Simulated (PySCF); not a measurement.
Gas-phase reaction: 3 BHF2 + 2 NH3 ⇌ 2 BF3.NH3 + BH + 2 H

Method: PySCF energies (xtb for GFN2) plus ideal-gas RRHO corrections (1 bar). † marks an energy on the PBE0/def2-TZVP geometry and frequencies; other levels use their own. MP2 and CCSD(T) freeze the core. Open shells (unrestricted): H (multiplicity 2); the rest are closed-shell singlets. GFN2 has no spin-polarisation term. Adducts (BF3.NH3) have no counterpoise correction, and HF, PBE, BLYP, B3LYP and PBE0 lack dispersion. BF3.NH3: computed as isolated molecules; such fragments, hydroxides, amides, oligomers or adducts are transient or little studied in the gas. MP2 isn't extrapolated to the basis-set limit; its ΔH°(298 K) is 589.4 kJ in def2-SVP and 638.5 kJ in def2-TZVPP. CCSD(T) isn't extrapolated to the basis-set limit; its ΔH°(298 K) is 583.8 kJ in def2-SVP and 629.2 kJ in def2-TZVPP. The harmonic model lacks anharmonicity and excited electronic states, which grow with temperature; levels with a mode under 35 cm⁻¹ are left out. Internal rotation in BF3.NH3 is treated as a harmonic vibration of one conformer, which makes the entropy rough.

| level | ΔE electronic, kJ | ΔH°(298 K), kJ | ΔS°(298 K), J/K | ΔG°(2000 K), kJ |
|---|---|---|---|---|
| CCSD(T)/def2-SVP† | 613 | 584 | -115 | 714 |
| GFN2-xTB | 885 | 852 | -97 | 937 |
| MP2/def2-SVP† | 619 | 589 | -115 | 720 |
| PBE0/def2-QZVP† | 690 | 661 | -115 | 791 |
| PBE0/def2-TZVP | 679 | 650 | -115 | 780 |
ΔH° is lowest at CCSD(T)/def2-SVP† and highest at GFN2-xTB. No reference value is set beside these.
